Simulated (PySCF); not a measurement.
Gas-phase reaction: BF2OH + 2 BH + O2 = B(OH)3 + 2 BF

Computed with PySCF and rigid-rotor harmonic-oscillator thermochemistry at 1 bar. † marks an energy on the PBE0/def2-TZVP geometry and frequencies; other levels use their own. 6-31G* has spherical d functions here. Open shells (unrestricted): O2 (multiplicity 3); the rest are closed-shell singlets. B3LYP is the form with VWN-RPA correlation. BF2OH: computed as isolated molecules; such fragments, hydroxides, amides, oligomers or adducts are transient or little studied in the gas.

HF/6-31G* gives ΔH°(298 K) = -861 kJ.

### Question
What do PBE/def2-TZVP†, B3LYP/def2-TZVP†, PBE0/def2-SVP† give?

### Answer
PBE/def2-TZVP†: -978 kJ; B3LYP/def2-TZVP†: -972 kJ; PBE0/def2-SVP†: -986 kJ. For scale, ΔH°(298 K) is -861 kJ at this level, -1010 kJ at ωB97M-V/def2-TZVP†, and runs from -1113 to -861 kJ over the 20 levels computed († marks an energy on the PBE0/def2-TZVP geometry).
